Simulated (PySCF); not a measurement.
Gas-phase reaction: N + H3SiNH2 = HSiNH2 + NH2

Method: PySCF energies plus ideal-gas RRHO corrections (1 bar). † marks an energy on the PBE0/def2-TZVP geometry and frequencies; other levels use their own. 6-31G* has spherical d functions here. Open shells (unrestricted): N (multiplicity 4), NH2 (multiplicity 2); the rest are closed-shell singlets. H3SiNH2, HSiNH2: computed as isolated molecules; such fragments, hydroxides, amides, oligomers or adducts are transient or little studied in the gas.

PBE/def2-TZVP† gives ΔH°(298 K) = -176 kJ.

**Question.** What do HF/def2-TZVP†, HF/6-31G*, BLYP/def2-TZVP† give?

**Answer.** HF/def2-TZVP†: 60 kJ; HF/6-31G*: 72 kJ; BLYP/def2-TZVP†: -176 kJ. For scale, ΔH°(298 K) is -176 kJ at this level, -137 kJ at ωB97M-V/def2-TZVP†, and runs from -315 to 72 kJ over the 20 levels computed.
